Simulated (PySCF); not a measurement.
cyanogen (C$_{2}$N$_{2}$), singlet, at a GFN2-xTB geometry. Base run: HF/def2-SVPD, polarisability (PySCF).

The PySCF input:
```python
from pyscf import gto, scf
from pyscf.prop import polarizability

mol = gto.M(
    atom='''
N    -0.000000   -0.000000   -1.835109
C    -0.000000   -0.000000   -0.689099
C     0.000000    0.000000    0.689099
N     0.000000    0.000000    1.835109
''',
    basis='def2-svpd',
    charge=0,
    spin=0,
    verbose=4,
)

mf = scf.RHF(mol)
mf.kernel()
alpha = mf.Polarizability().polarizability()[2, 2]
print('alpha_zz =', alpha)
```

Variants of this job, named by their change:

```json
[
 {"change": "base", "alpha_zz (bohr³)": "50.74", "basis functions": "80"},
 {"change": "basis = 6-31G", "alpha_zz (bohr³)": "48.22", "basis functions": "36"},
 {"change": "finite field (a.u.) = 0.001; conv_tol = 1e-6", "alpha_zz (bohr³)": "50.74", "basis functions": "80"},
 {"change": "basis = 6-31+G*", "alpha_zz (bohr³)": "___", "basis functions": "___"},
 {"change": "functional = pbe0", "alpha_zz (bohr³)": "52.95", "basis functions": "80"},
 {"change": "finite field (a.u.) = 2e-4; conv_tol = 1e-11", "alpha_zz (bohr³)": "50.74", "basis functions": "80"},
 {"change": "finite field (a.u.) = 0.001; conv_tol = 1e-11", "alpha_zz (bohr³)": "50.74", "basis functions": "80"},
 {"change": "basis = STO-3G", "alpha_zz (bohr³)": "29.52", "basis functions": "20"},
 {"change": "basis = aug-cc-pVDZ", "alpha_zz (bohr³)": "52.40", "basis functions": "92"},
 {"change": "basis = def2-SVP", "alpha_zz (bohr³)": "___", "basis functions": "___"},
 {"change": "basis = def2-TZVP", "alpha_zz (bohr³)": "51.59", "basis functions": "124"},
 {"change": "finite field (a.u.) = 0.005; conv_tol = 1e-11", "alpha_zz (bohr³)": "50.75", "basis functions": "80"}
]
```

Q: Some entries are withheld; supply them.

A: 
- basis = 6-31+G*, alpha_zz (bohr³): 52.18
- basis = 6-31+G*, basis functions: 72
- basis = def2-SVP, alpha_zz (bohr³): 46.86
- basis = def2-SVP, basis functions: 56

Finite-field rows take the second difference of the energy in a field along z; a small field with loose convergence shows SCF noise divided by the square of the field, and a large one adds hyperpolarisability.
